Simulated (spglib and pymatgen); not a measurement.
```
CELL_PARAMETERS angstrom
      9.00883     0.00000     0.00000
      0.00000     4.99397     0.00000
     -1.16547     0.00000     6.90497
ATOMIC_POSITIONS crystal
  Cs 0.50000 0.61424 0.75000
  Cs 0.50000 0.38576 0.25000
  V  0.15612 0.99454 0.87248
  V  0.84388 0.00546 0.12752
  V  0.84388 0.99454 0.62752
  V  0.15612 0.00546 0.37248
  Cr 0.00000 0.50000 0.00000
  Cr 0.00000 0.50000 0.50000
  O  0.32549 0.11695 0.87237
  O  0.67451 0.88305 0.12763
  O  0.67451 0.11695 0.62763
  O  0.32549 0.88305 0.37237
  O  0.10075 0.84281 0.60889
  O  0.89925 0.15719 0.39111
  O  0.89925 0.84281 0.89111
  O  0.10075 0.15719 0.10889
  O  0.80876 0.32290 0.03068
  O  0.19124 0.67710 0.96932
  O  0.19124 0.32290 0.46932
  O  0.80876 0.67710 0.53068
  O  0.00000 0.28601 0.75000
  O  0.00000 0.71399 0.25000
```

Write the same structure as an XYZ file.


```xyz
22
Lattice="9.0088 0.0000 0.0000 0.0000 4.9940 0.0000 -1.1655 0.0000 6.9050" Properties=species:S:1:pos:R:3 pbc="T T T"
Cs     3.6303     3.0675     5.1787
Cs     4.2130     1.9265     1.7262
V      0.3896     4.9667     6.0244
V      7.4538     0.0273     0.8805
V      6.8710     4.9667     4.3330
V      0.9723     0.0273     2.5720
Cr     0.0000     2.4970     0.0000
Cr    -0.5827     2.4970     3.4525
O      1.9156     0.5840     6.0237
O      5.9278     4.4099     0.8813
O      5.3451     0.5840     4.3338
O      2.4983     4.4099     2.5712
O      0.1980     4.2090     4.2044
O      7.6454     0.7850     2.7006
O      7.0626     4.2090     6.1531
O      0.7807     0.7850     0.7519
O      7.2502     1.6126     0.2118
O      0.5931     3.3814     6.6931
O      1.1759     1.6126     3.2406
O      6.6675     3.3814     3.6643
O     -0.8741     1.4283     5.1787
O     -0.2914     3.5656     1.7262
```

Coordinates from mp-1191871 of the Materials Project (computed, not measured). (spglib and pymatgen; tolerance 0.01 Å.)
